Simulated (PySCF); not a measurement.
Gas-phase reaction: 2 HOBr + H2O2 = 2 HBr + 2 HO2

Method: PySCF energies plus ideal-gas RRHO corrections (1 bar). † marks an energy on the PBE0/def2-TZVP geometry and frequencies; other levels use their own. CCSD(T) freezes the core. 6-31G* has spherical d functions here. Open shells (unrestricted): HO2 (multiplicity 2); the rest are closed-shell singlets. Br: all electrons, no relativistic terms. CCSD(T) isn't extrapolated to the basis-set limit.

CCSD(T)/def2-TZVPP† gives ΔH°(298 K) = 192 kJ.

Question: What do BLYP/def2-TZVP†, r2SCAN/def2-TZVP†, HF/6-31G* give?

Answer: BLYP/def2-TZVP†: 162 kJ; r2SCAN/def2-TZVP†: 154 kJ; HF/6-31G*: -3 kJ. For scale, ΔH°(298 K) is 192 kJ at this level, 182 kJ at ωB97M-V/def2-TZVP†, and runs from -3 to 448 kJ over the 20 levels computed.
